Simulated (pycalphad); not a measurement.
CALPHAD calculation (pycalphad, COST 507 light-alloy database (1999)), 1 atm. These are 1990s assessments: newer ones move some temperatures and phases. Phase fractions are per mole of atoms.

### Question
Give the equilibrium state of Al-27.8W (wt.%) at 725 K.

### Answer
AL12W, fraction 0.695, with 36.2 W wt.%; FCC_A1, fraction 0.305, with 0.03 W wt.%.

### Question
Give the equilibrium state of Al-27.8W (wt.%) at 1325 K.

### Answer
LIQUID, fraction 0.773, with 6.7 W wt.%; AL4W, fraction 0.227, with 63.0 W wt.%.

Database names, with the compositions (at.%) that they take in these runs: AL4W: Al 80 W 20; AL12W: Al 92 W 8. FCC_A1 is fcc.
